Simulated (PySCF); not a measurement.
Gas-phase reaction: 5 SiH₂(NH₂)₂ ⇌ Si(NH₂)₄ + 6 NH₂ + i-Si₄H₁₀

Computed with PySCF and rigid-rotor harmonic-oscillator thermochemistry at 1 bar. † marks an energy on the PBE0/def2-TZVP geometry and frequencies; other levels use their own. 6-31G* has spherical d functions here. Open shells (unrestricted): NH₂ (multiplicity 2); the rest are closed-shell singlets. B3LYP is the form with VWN-RPA correlation. No R ln 2 is added for the mirror-image form of SiH₂(NH₂)₂. SiH₂(NH₂)₂, Si(NH₂)₄: computed as isolated molecules; such fragments, hydroxides, amides, oligomers or adducts are transient or little studied in the gas. The harmonic model lacks anharmonicity and excited electronic states, which grow with temperature; levels with a mode under 35 cm⁻¹ are left out. Internal rotation in SiH₂(NH₂)₂, Si(NH₂)₄, i-Si₄H₁₀ is treated as a harmonic vibration of one conformer, which makes the entropy rough.

ΔH° and ΔS° at 298 K: B3LYP/6-31G* 1491 kJ, 473 J/K; B3LYP/def2-TZVP† 1567 kJ, 465 J/K; BLYP/def2-TZVP† 1541 kJ, 465 J/K.

Problem. With the heat capacities included, give log10 K (1 bar) at 500, 600, 800, 1200, 1600 K from B3LYP/6-31G*, B3LYP/def2-TZVP†, BLYP/def2-TZVP†.

Solution. 
```tsv
T (K)	B3LYP/6-31G*	B3LYP/def2-TZVP†	BLYP/def2-TZVP†
500	-130.8	-139.2	-136.5
600	-104.8	-111.8	-109.6
800	-72.2	-77.6	-75.9
1200	-39.8	-43.6	-42.5
1600	-23.7	-26.7	-25.9
```
